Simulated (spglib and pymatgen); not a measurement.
Space group Pnnm (No. 58); a = 4.510 Å, b = 5.250 Å, c = 2.997 Å, α = 90.00°, β = 90.00°, γ = 90.00°

```tsv
atom	site	symmetry	x	y	z
Fe	2d	..2/m	0.5000	0.0000	0.0000
B	4g	..m	0.3375	0.3729	0.0000
B	4g	..m	0.2480	0.1874	0.5000
```

All B atoms are moved by 0.15 Å along [100], the rest is kept.

Task: Which space group has the crystal after this change?

Result: Orthorhombic, point group mm2 (order 4, from 8), Pearson symbol oP10. Geometry alone; nothing is said of energy. Sites in one of the equivalent settings:

Space group Pmn2₁ (No. 31); a = 2.9971 Å, b = 5.2505 Å, c = 4.5096 Å, α = β = γ = 90.00°

| atom | site | symmetry | x | y | z |
|---|---|---|---|---|---|
| Fe | 2a | m.. | 0.5000 | 0.2500 | 0.0000 |
| B | 2a | m.. | 0.0000 | 0.1229 | 0.6958 |
| B | 2a | m.. | 0.0000 | 0.3771 | 0.3707 |
| B | 2a | m.. | 0.0000 | 0.0626 | 0.2853 |
| B | 2a | m.. | 0.0000 | 0.4374 | 0.7812 |

Structure: Materials Project mp-1079437, relaxed with DFT. Worked out with spglib and pymatgen to 0.01 Å.
